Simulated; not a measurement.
## Worked example: self-consistent single point of TcMo (P1, 2 atoms in the cell) in the unnamed code

Computed with PBEsol, default PAW files made with PBE (plane waves; the unnamed code).

The input file:

Input for the unnamed code:
```yaml
# TcMo
crystal:
  lattice:
    - [1.549050, -2.240360, 0.000000]
    - [1.549050, 2.240360, 0.000000]
    - [0.000000, 0.000000, 4.422490]
  atoms:
    - { symbol: Tc, position: [0.504298, 0.501674, 0.500130] }
    - { symbol: Mo, position: [-0.004298, -0.001674, -0.000130] }
basis:
  ecutwfc: 500.0
kpoints:
  mp_grid:
    grid: [9, 9, 5]
    shift: [0.5, 0.5, 0.5]
hamiltonian:
  xc: pbesol
  pseudopotentials:
    kind: paw
scf:
  occupations:
    method: cold
    width: 0.272
output:
  forces: true
  eigenvalues: true
  stress: true
```

The program printed (abridged):

```
WARN dft: RAYON_NUM_THREADS=1 ignored (pool sized by the plan → 1); use --threads N
Pseudopotentials: kind: paw
Pseudopotential: Tc, paw, valence charge 15
Pseudopotential: Mo, paw, valence charge 14
Crystal: 2 atoms, lattice volume = 30.696 Å³
Basis set: ecut = 500 eV, 773 PW (Γ), exchange–correlation on 40×40×72 points (8 copies of the dense FFT grid, shifted against one another)
Bands: 19, of which v1, the nominal top of the filled ones, is band 15 counted from 1 (14 counted from 0)
Symmetry: 1 space group operations
Space group: P1 (ITA 1), of the structure as read, at distance tolerance 3.1e-5 Å
k-points: 203 of 405 (time reversal used)
PAW frozen core: Tc, regenerated for the run's functional, and the local potential with it
PAW frozen core: Mo, regenerated for the run's functional, and the local potential with it
Initial density: superposition of atomic densities (chi_scale 0.1, normalization cell, long waves kept (reshape's long-wave potential 0.00 eV rms))
Initial wavefunctions: pseudopotential atomic-orbital guess
Eigensolver: davidson
Functional: x = pbesol(κ = 0.804, μ = 0.12345679012345678), c = pbesol(β = 0.046)
SCF iter   1: F=—  HF=-10239.409895 eV  |F-HF|=—  |Δ(HF+E_count)|=         —  Δρ=2.13e-1  dr2=3.90e1  ethr=3.10e-3  ⟨swp⟩=5.0  Hψ=15797  notcnv=0
all-band conjugate gradients solve this SCF's bands
preconditioner: auto → none
SCF iter   2: F=—  HF=-10237.975894 eV  |F-HF|=—  |Δ(HF+E_count)|=    1.43e0  S|Δr|=    0.00e0  Δρ=1.89e-1  dr2=3.06e1  ethr=3.10e-3  ⟨swp⟩=2.8  Hψ=7959  notcnv=0  defer=12
SCF iter   3: F=—  HF=-10234.934628 eV  |F-HF|=—  |Δ(HF+E_count)|=    3.04e0  S|Δr|=    0.00e0  Δρ=4.05e-2  dr2=2.39e-1  ethr=3.10e-3  ⟨swp⟩=3.1  Hψ=7989  notcnv=0  defer=12
SCF iter   4: F=—  HF=-10234.883736 eV  |F-HF|=—  |Δ(HF+E_count)|=   5.09e-2  S|Δr|=    0.00e0  Δρ=1.04e-2  dr2=1.40e-2  ethr=8.25e-4  ⟨swp⟩=2.4  Hψ=8892  notcnv=0  defer=8
SCF iter   5: F=—  HF=-10234.886660 eV  |F-HF|=—  |Δ(HF+E_count)|=   2.92e-3  S|Δr|=    0.00e0  Δρ=3.47e-3  dr2=9.72e-3  ethr=4.83e-5  ⟨swp⟩=2.0  Hψ=5181  notcnv=0  defer=8
SCF iter   6: F=—  HF=-10234.885919 eV  |F-HF|=—  |Δ(HF+E_count)|=   7.41e-4  S|Δr|=    0.00e0  Δρ=1.13e-3  dr2=9.63e-4  ethr=3.35e-5  ⟨swp⟩=1.0  Hψ=3853  notcnv=0  defer=8
SCF iter   7: F=—  HF=-10234.885839 eV  |F-HF|=—  |Δ(HF+E_count)|=   7.94e-5  S|Δr|=    0.00e0  Δρ=2.88e-4  dr2=5.17e-5  ethr=3.32e-6  ⟨swp⟩=1.6  Hψ=4302  notcnv=0  defer=8
SCF iter   8: F=—  HF=-10234.885839 eV  |F-HF|=—  |Δ(HF+E_count)|=   1.04e-7  S|Δr|=    0.00e0  Δρ=9.83e-5  dr2=1.22e-6  ethr=1.78e-7  ⟨swp⟩=2.0  Hψ=5163  notcnv=0  defer=8
SCF iter   9: F=—  HF=-10234.885839 eV  |F-HF|=—  |Δ(HF+E_count)|=   8.96e-8  S|Δr|=    0.00e0  Δρ=3.47e-5  dr2=6.17e-7  ethr=4.19e-9  ⟨swp⟩=2.1  Hψ=5464  notcnv=0  defer=8
SCF iter  10: F=-10234.885839 eV  HF=-10234.885839 eV  |F-HF|=4.41e-8  |Δ(HF+E_count)|=   6.40e-8  S|Δr|=    0.00e0  Δρ=1.20e-5  dr2=5.33e-8  ethr=3.45e-10  ⟨swp⟩=3.1  Hψ=14767  notcnv=0
SCF 1 converged in 10 iterations: F = -10234.885839 eV  dr2 = 5.33e-8
SCF converged after 10 iterations
Stability not checked (fill_not_monotonic)
Free energy (F): -10234.885839 eV
Harris-Foulkes:  -10234.885839 eV  (|F-HF|=4.41e-8)
Internal energy: -10234.868660 eV  (E = F + TS)
E sigma→0 (E₀):  -10234.880113 eV
Entropy (-TS):   -0.017179 eV (-8.589 meV/atom)
Fermi energy:    21.292156 eV
--- Per-component energies (eV) ---
  E_band       = -126.009124
  E_kinetic    = 1061.118007
  E_local      = -2020.516024  (includes V_loc(G=0)·N_el)
  E_nonlocal   = 432.798407
  E_hartree    = 594.287559
  E_xc         = -419.280666
  E_vxc        = -521.159999  (∫ρ·V_xc dr)
  E_paw        = -6363.231238  (= ΣΔE_a)
  E_vpaw       = -266.820710  (= ΣTr[D̂ρ^β])
  E_aug_tail   = -0.000010  (compensation charges beyond the density's cutoff)
  E_ewald      = -3520.480841
  E_core_change = 0.436144  (= ΣΔE_core)
  E_smearing   = -0.017179  (= −TS)
  E_closure    = -0.000000  (closes the sum)
  Σ components = -10234.885839   (vs F -10234.885839, Δ=0.00e0)
--- Forces (eV/Å), atoms counted from 1 ---
  atom   1  Tc    -0.00477495     0.02676953    -0.00875840
  atom   2  Mo     0.00478110    -0.02676987     0.00876420
  max |Σ_I F_I| component: 6.15e-6 eV/Å
--- Stress (GPa, compression-positive) ---
       -9.818918      -0.004104       0.000718
       -0.004104     -10.688242      -0.001603
        0.000718      -0.001603     -13.343167
  P = ⅓ Tr σ = -11.2834 GPa (-112.834 kbar)
  The stress holds the Pulay correction. Without it, at fixed plane waves, as pw.x and ABINIT print it: P = -11.2992 GPa
--- Band table (eV; the first three rows and the last of 203) ---
  k-point 0: bands = ["-45.8803", "-39.9732", "-18.0293", "-17.6706", "-17.4788", "-14.0367", "-13.6150", "-13.4004", "14.0902", "15.9508", "17.6155", "19.1582", "19.5135", "19.6457", "21.4494", "21.7895", "21.8620", "22.6749", "23.0561"]
  k-point 1: bands = ["-45.8795", "-39.9752", "-17.9876", "-17.6700", "-17.4788", "-14.0970", "-13.6175", "-13.4003", "14.8581", "16.1864", "17.8638", "18.9013", "19.0676", "19.8609", "20.6966", "21.4922", "21.8762", "22.3780", "22.9979"]
  k-point 2: bands = ["-45.8791", "-39.9764", "-17.9605", "-17.6704", "-17.4787", "-14.1338", "-13.6200", "-13.4002", "15.8259", "16.0489", "18.1578", "18.6665", "18.6968", "18.9281", "21.2242", "21.9090", "21.9334", "22.2844", "22.7687"]
  k-point 202: bands = ["-45.7360", "-39.7557", "-18.3164", "-17.9664", "-17.8121", "-14.5863", "-14.0471", "-13.9252", "16.5086", "16.7118", "17.4309", "17.6274", "19.7696", "20.4412", "20.6699", "21.4745", "23.9937", "25.5062", "28.1415"]
```

The run converged in 10 iterations.

The starting cell comes from a database of computed structures (which also holds hypothetical and non-ambient phases and stackings), without a prior relaxation at this level. Its atoms were displaced at random from the sites of space group no. 65. Spin polarisation is off. With a pressure of about -11 GPa the cell is away from its equilibrium volume at this level. The unnamed code's pressure includes its estimate of the finite-basis (Pulay) stress.
